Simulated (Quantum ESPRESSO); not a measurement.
# BaHfO3(001), BaO on both faces: a series in the number of cells, part 4 of 16

Aim: how the results for BaHfO3(001), BaO on both faces change with the number of cells.

Quantum ESPRESSO 7.5; plane-wave DFT, PBE, GBRV ultrasoft pseudopotentials.

So far. Step 2 (Relaxing cell and ions of the reference):  The last row is no step: it is a fresh SCF in the final cell with a new plane-wave basis, -0 meV from the row before. Step 4 (Relaxing the ions, 1 cells): The relaxation lowers the energy by 10 meV an atom.

### 5. SCF with pw.x, 1 cells

A run with the dipole correction and no field is the reference.

Input file m0.f0.in:

```
&control
  prefix = 'm0.f0'
  outdir = './out'
  pseudo_dir = './pseudo'
  calculation = 'scf'
  tprnfor = .true.
  tefield = .true.
  dipfield = .true.
/
&system
  ibrav = 0
  nat = 7
  ntyp = 3
  ecutwfc = 40
  ecutrho = 200
  occupations = 'fixed'
  edir = 3
  emaxpos = 0.97
  eopreg = 0.04
  eamp = 0.0
  nbnd = 32
/
&electrons
  conv_thr = 1e-09
  mixing_beta = 0.4
  electron_maxstep = 120
  mixing_mode = 'plain'
/
ATOMIC_SPECIES
  Ba  137.3270  ba_pbe_v1.uspp.F.UPF
  O   15.9990  o_pbe_v1.2.uspp.F.UPF
  Hf  178.4900  hf_pbe_v1.uspp.F.UPF
CELL_PARAMETERS angstrom
  4.20402568300000 0.00000000000000 0.00000000000000
  0.00000000000000 4.20402568300000 0.00000000000000
  0.00000000000000 0.00000000000000 20.21936161823809
ATOMIC_POSITIONS crystal
  Ba  0.000000000000 0.000000000000 0.401000107300
  O   0.500000000000 0.500000000000 0.396700963900
  Hf  0.500000000000 0.500000000000 0.500000000000
  O   0.500000000000 0.000000000000 0.500000000000
  O   0.000000000000 0.500000000000 0.500000000000
  Ba  0.000000000000 0.000000000000 0.598999892700
  O   0.500000000000 0.500000000000 0.603299036100
K_POINTS automatic
  4 4 1 0 0 0
```

The run is started by

```bash
OMP_NUM_THREADS=1 mpirun -n 8 pw.x -nk 1 -in m0.f0.in > m0.f0.out
```

Output:

```text
[banner, memory and clock lines left out]
Program PWSCF v.7.5 starts
[citation notice left out]

[...]
bravais-lattice index     =            0
     lattice parameter (alat)  =       7.9445  a.u.
     unit-cell volume          =    2411.5416 (a.u.)^3
     number of atoms/cell      =            7
     number of atomic types    =            3
     number of electrons       =        56.00
     number of Kohn-Sham states=           32
     kinetic-energy cutoff     =      40.0000  Ry
     charge density cutoff     =     200.0000  Ry
     scf convergence threshold =      1.0E-09
     mixing beta               =       0.4000
     number of iterations used =            8  plain     mixing
     Exchange-correlation= SLA  PW   PBE  PBE
                           (   1   4   3   4   0   0   0)

[...]
PseudoPot. # 1 for Ba read from file:
     ./pseudo/ba_pbe_v1.uspp.F.UPF
     Pseudo is Ultrasoft + core correction, Zval = 10.0
     Generated by new atomic code, or converted to UPF format
     Using radial grid of  907 points,  7 beta functions with:
                l(1) =   0
                l(2) =   0
                l(3) =   1
                l(4) =   1
                l(5) =   2
                l(6) =   2
                l(7) =   3
     Q(r) pseudized with  6 coefficients,  rinner =    1.700   1.700   1.700
                                                       1.700   1.700   1.700
                                                       1.700

     PseudoPot. # 2 for O  read from file:
     ./pseudo/o_pbe_v1.2.uspp.F.UPF
     Pseudo is Ultrasoft + core correction, Zval =  6.0
     Generated by new atomic code, or converted to UPF format
     Using radial grid of  737 points,  5 beta functions with:
                l(1) =   0
                l(2) =   0
                l(3) =   1
                l(4) =   1
                l(5) =   2
     Q(r) pseudized with  8 coefficients,  rinner =    0.900   0.900   0.900
                                                       0.900   0.900

     PseudoPot. # 3 for Hf read from file:
     ./pseudo/hf_pbe_v1.uspp.F.UPF
     Pseudo is Ultrasoft + core correction, Zval = 12.0
     Generated by new atomic code, or converted to UPF format
     Using radial grid of  921 points,  8 beta functions with:
                l(1) =   0
                l(2) =   0
                l(3) =   0
                l(4) =   1
                l(5) =   1
                l(6) =   2
                l(7) =   2
                l(8) =   3
     Q(r) pseudized with  6 coefficients,  rinner =    1.200   1.200   1.200
                                                       1.200   1.200   1.200
                                                       1.200

     atomic species   valence    mass     pseudopotential
     Ba               10.00   137.32700     Ba( 1.00)
     O                 6.00    15.99900     O ( 1.00)
     Hf               12.00   178.49000     Hf( 1.00)

     No symmetry found

[...]
number of k points=    10
[...]
Dense  grid:   115089 G-vectors     FFT dimensions: (  36,  36, 180)

     Smooth grid:    82225 G-vectors     FFT dimensions: (  32,  32, 160)

     Check: negative core charge=   -0.000011

     Initial potential from superposition of free atoms

     starting charge      53.9700, renormalised to      56.0000

     negative rho (up, down):  3.099E-01 0.000E+00

     Adding external electric field

     Computed dipole along edir(3) :
        Dipole               -0.0000 Ry au,         -0.0000 Debye
        Dipole field         -0.0000 Ry au,

        Potential amp.        0.0000 Ry
        Total length         36.6807 bohr

     Starting wfcs are   55 randomized atomic wfcs

     per-process dynamical memory:    35.0 Mb

     Self-consistent Calculation

     iteration #  1     ecut=    40.00 Ry     beta= 0.40
     Davidson diagonalization with overlap
     ethr =  1.00E-02,  avg # of iterations =  2.0

     negative rho (up, down):  2.999E-01 0.000E+00

     Adding external electric field

     Computed dipole along edir(3) :
        Dipole                0.0007 Ry au,          0.0017 Debye
        Dipole field          0.0000 Ry au,

        Potential amp.       -0.0003 Ry
        Total length         36.6807 bohr

     total energy              =    -429.06307378 Ry
     estimated scf accuracy    <       2.65170410 Ry

     iteration #  2     ecut=    40.00 Ry     beta= 0.40
[...]
negative rho (up, down):  2.961E-01 0.000E+00

[...]
Dipole               -0.0006 Ry au,         -0.0014 Debye
[...]
total energy              =    -429.65371402 Ry
     estimated scf accuracy    <       0.32226987 Ry

     iteration #  3     ecut=    40.00 Ry     beta= 0.40
[...]
negative rho (up, down):  2.921E-01 0.000E+00

[...]
Dipole                0.0009 Ry au,          0.0023 Debye
[...]
total energy              =    -429.66031402 Ry
     estimated scf accuracy    <       0.05937138 Ry

     iteration #  4     ecut=    40.00 Ry     beta= 0.40
[...]
negative rho (up, down):  2.916E-01 0.000E+00

[...]
Dipole               -0.0001 Ry au,         -0.0002 Debye
[...]
total energy              =    -429.66767319 Ry
     estimated scf accuracy    <       0.00891495 Ry

     iteration #  5     ecut=    40.00 Ry     beta= 0.40
[...]
negative rho (up, down):  2.918E-01 0.000E+00

[...]
Dipole               -0.0002 Ry au,         -0.0005 Debye
[...]
total energy              =    -429.66895374 Ry
     estimated scf accuracy    <       0.00100185 Ry

     iteration #  6     ecut=    40.00 Ry     beta= 0.40
[...]
c_bands:  2 eigenvalues not converged
[...]
negative rho (up, down):  2.918E-01 0.000E+00

[...]
Dipole                0.0005 Ry au,          0.0013 Debye
[...]
total energy              =    -429.66900532 Ry
     estimated scf accuracy    <       0.00054227 Ry

[...]
iteration # 11     ecut=    40.00 Ry     beta= 0.40
[...]
negative rho (up, down):  2.917E-01 0.000E+00

[...]
Dipole                0.0000 Ry au,          0.0000 Debye
[...]
total energy              =    -429.66923600 Ry
     estimated scf accuracy    <       0.00000370 Ry

     iteration # 12     ecut=    40.00 Ry     beta= 0.40
[...]
negative rho (up, down):  2.917E-01 0.000E+00

[...]
Dipole               -0.0000 Ry au,         -0.0000 Debye
[...]
total energy              =    -429.66923683 Ry
     estimated scf accuracy    <       0.00000003 Ry

     iteration # 13     ecut=    40.00 Ry     beta= 0.40
[...]
negative rho (up, down):  2.917E-01 0.000E+00

[...]
Dipole                0.0000 Ry au,          0.0000 Debye
[...]
total energy              =    -429.66923681 Ry
     estimated scf accuracy    <       0.00000020 Ry

     iteration # 14     ecut=    40.00 Ry     beta= 0.40
[...]
negative rho (up, down):  2.917E-01 0.000E+00

[...]
Dipole               -0.0000 Ry au,         -0.0001 Debye
[...]
End of self-consistent calculation

          k = 0.0000 0.0000 0.0000 ( 10189 PWs)   bands (ev):

   -59.2878 -28.1283 -28.1283 -28.0063 -25.4975 -25.4484 -16.4159 -15.8667
   -14.4403 -13.9325 -10.7694 -10.6812 -10.4880 -10.4880 -10.4267 -10.4267
    -1.6879  -1.6878  -1.2967  -1.2116  -1.1099  -0.4656  -0.4656  -0.1166
    -0.1166   0.5124   0.5664   0.5664   2.9740   3.3054   3.7772   4.0772

          k = 0.0000 0.2500 0.0000 ( 10264 PWs)   bands (ev):

   -59.2876 -28.1939 -28.1262 -28.0018 -25.4710 -25.4357 -16.2549 -15.6472
   -14.5155 -14.0333 -10.7865 -10.7408 -10.4573 -10.4467 -10.3842 -10.3713
    -2.4951  -2.0616  -1.8075  -1.2297  -1.1980  -1.0117  -0.8679  -0.4723
    -0.0543   0.2258   0.3175   0.6681   3.5045   3.7390   4.3057   5.2510

[...]
highest occupied, lowest unoccupied level (ev):     0.6681    2.9740

!    total energy              =    -429.66923684 Ry
     estimated scf accuracy    <          7.5E-10 Ry

     The total energy is the sum of the following terms:
     one-electron contribution =   -2160.92814177 Ry
     hartree contribution      =    1094.90365757 Ry
     xc contribution           =    -160.68577603 Ry
     ewald contribution        =     797.04102340 Ry
     electric field correction =       0.00000000 Ry

     convergence has been achieved in  14 iterations

     negative rho (up, down):  2.917E-01 0.000E+00

     Forces acting on atoms (cartesian axes, Ry/au):

     atom    1 type  1   force =    -0.00000001    0.00000003    0.00000776
     atom    2 type  2   force =    -0.00000000   -0.00000001    0.00000077
     atom    3 type  3   force =     0.00000002   -0.00000005    0.00000028
     atom    4 type  2   force =    -0.00000000   -0.00000000   -0.00000022
     atom    5 type  2   force =     0.00000000    0.00000001   -0.00000027
     atom    6 type  1   force =    -0.00000001    0.00000000   -0.00000709
     atom    7 type  2   force =    -0.00000000    0.00000002   -0.00000123

     Total force =     0.000011     Total SCF correction =     0.000036
     SCF correction compared to forces is large: reduce conv_thr to get better values

[...]
```

Elapsed: 18 s, on 8 MPI ranks of Arm Neoverse V2, shared host; peak memory 1.3 GiB; 2.3 min of CPU time.

This step gave:

* dipole along the normal: -2.08e-5 e·Å
* valence top, on the run's zero: 0.6681 eV
* conduction bottom, on the run's zero: 2.974 eV
* gap by band count: 2.306 eV

### 6. Electrostatic potential, 1 cells

plot_num = 11 writes the bare and Hartree potential, from which vacuum levels or, in a crystal, the mean potential are read.

Input file m0.f0.pot.in:

```
&inputpp
  prefix = 'm0.f0'
  outdir = './out'
  filplot = 'm0.f0.pot.dat'
  plot_num = 11
/
```

The run is started by

```bash
OMP_NUM_THREADS=1 mpirun -n 8 pp.x -in m0.f0.pot.in > m0.f0.pot.out
```

Output:

```text
[banner, memory and clock lines left out]
Program POST-PROC v.7.5 starts

          URL

     ./out/m0.f0.save/

     IMPORTANT: XC functional enforced from input :
     Exchange-correlation= PBE
                           (   1   4   3   4   0   0   0)
     Any further DFT definition will be discarded
     Please, verify this is what you really want

     Check: negative core charge=   -0.000011

     negative rho (up, down):  2.917E-01 0.000E+00

     Adding external electric field

     Computed dipole along edir(3) :
        Dipole               -0.0000 Ry au,         -0.0001 Debye
        Dipole field         -0.0000 Ry au,

        Potential amp.        0.0000 Ry
        Total length         36.6807 bohr

     Calling punch_plot, plot_num =  11

     Adding external electric field

     Computed dipole along edir(3) :
        Dipole               -0.0000 Ry au,         -0.0001 Debye
        Dipole field         -0.0000 Ry au,

        Potential amp.        0.0000 Ry
        Total length         36.6807 bohr

     Writing data to file  m0.f0.pot.dat
     Message from routine chdens:
     namelist plot not found or invalid, exiting
```

It took 1.2 s on 8 MPI ranks; peak memory 0.13 GiB.

Read from the output:

```
slope of the potential above                                          : 3.11e-4 eV/Å
upper vacuum line continued to the top atoms, over the valence top    : 3.641 eV
slope of the potential below                                          : -2.40e-4 eV/Å
lower vacuum line continued to the bottom atoms, over the valence top : 3.641 eV
vacuum level at the upper face over the valence top of the mesh       : 3.642 eV
vacuum level at the lower face over the valence top of the mesh       : 3.642 eV
```

Electrostatic potential energy of an electron, with the sawtooth; zero at the highest filled level of the SCF mesh. Potential energy, planar mean against z:

```
z (Å)  potential energy, planar mean (eV)
  0.0                                3.64
  0.5                                3.64
  1.0                                3.64
  1.5                                3.64
  2.0                                3.64
  2.5                                3.64
  3.0                                3.64
  3.5                                3.64
  4.0                                3.64
  4.5                                3.64
  5.0                                3.63
  5.5                                3.60
  6.0                                3.52
  6.5                                3.23
  7.0                                1.96
  7.5                               -1.98
  8.0                               -6.91
  8.5                               -3.47
  9.0                              -0.557
  9.5                               -1.95
 10.0                               -8.53
 10.5                               -4.68
 11.0                              -0.556
 11.5                               -1.82
 12.0                               -6.18
 12.5                               -4.68
 13.0                               0.632
 13.5                                2.90
 14.0                                3.44
 14.5                                3.58
 15.0                                3.62
 15.5                                3.63
 16.0                                3.64
 16.5                                3.64
 17.0                                3.64
 17.5                                3.64
 18.0                                3.64
 18.5                                3.64
 19.0                                3.64
 19.5                                3.64
 20.0                                3.64
```

[end of part 4 of 16]

[Logs are printed without paths, hosts, clocks, repeated set-up lines and the standing remarks that a program may print on its own settings, such as how far it seeks lower states.]

[Hosts, paths, dates, database ids (printed as entryN), source tags and the programs' standing remarks are cut or masked in the printed files.]

[Maps of the electrostatic potential energy from the unnamed code leave out the sawtooth potential of an applied field or a dipole correction, so their vacuum need not be flat; planar profiles and work functions include it.]
